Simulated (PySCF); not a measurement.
Gas-phase reaction: ZnH₂ + CH₃ = ZnCH₃ + 2 H

Energies from PySCF, thermal terms from the rigid-rotor harmonic-oscillator model, ideal gas at 1 bar. † marks an energy on the PBE0/def2-TZVP geometry and frequencies; other levels use their own. CCSD(T) freezes the core. Open shells (unrestricted): CH₃ (multiplicity 2), ZnCH₃ (multiplicity 2), H (multiplicity 2); the rest are closed-shell singlets. B3LYP is the form with VWN-RPA correlation. Zn: all electrons, no relativistic terms. ZnH₂, ZnCH₃: computed as isolated molecules; such fragments, hydroxides, amides, oligomers or adducts are transient or little studied in the gas. CCSD(T) isn't extrapolated to the basis-set limit; its ΔH°(298 K) is 335.5 kJ in def2-SVP and 349.4 kJ in def2-TZVPP. The harmonic model lacks anharmonicity and excited electronic states, which grow with temperature; levels with a mode under 35 cm⁻¹ are left out.

```csv
level,"ΔE electronic, kJ","ΔH°(298 K), kJ","ΔS°(298 K), J/K","ΔG°(600 K), kJ"
B3LYP/def2-TZVP†,372,357,88,302
CCSD(T)/def2-SVP†,351,335,88,281
CCSD(T)/def2-TZVPP†,364,349,88,295
PBE/def2-SVP,330,316,88,262
PBE/def2-TZVP†,339,324,88,269
r2SCAN/def2-TZVP†,369,354,88,300
LDA/def2-TZVP†,362,347,88,292
```
ΔH° is lowest at PBE/def2-SVP and highest at B3LYP/def2-TZVP†. No reference value is set beside these.
